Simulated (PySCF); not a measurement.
Gas-phase reaction: MoOF4 + 4 H2O2 + MoO3 ⇌ 2 MoO2(OH)2 + 4 HOF

Energies from PySCF (xtb for GFN2), thermal terms from the rigid-rotor harmonic-oscillator model, ideal gas at 1 bar. † marks an energy on the PBE0/def2-TZVP geometry and frequencies; other levels use their own. MP2 freezes the core. All species are closed-shell singlets. Mo: scalar-relativistic def2 core potential, no spin-orbit coupling. MP2 isn't extrapolated to the basis-set limit. Strong static correlation: MoO3. Warning, point group unlike the PBE0 one: H2O2, MoO2(OH)2 (GFN2-xTB).

PBE/def2-TZVP† gives ΔH°(298 K) = 119 kJ.

What do r2SCAN/def2-TZVP†, GFN2-xTB, MP2/def2-TZVPP† give?

r2SCAN/def2-TZVP†: 119 kJ; GFN2-xTB: 243 kJ; MP2/def2-TZVPP†: 120 kJ. For scale, ΔH°(298 K) is 119 kJ at this level, 101 kJ at ωB97M-V/def2-TZVP†, and runs from 90 to 243 kJ over the 18 levels computed.
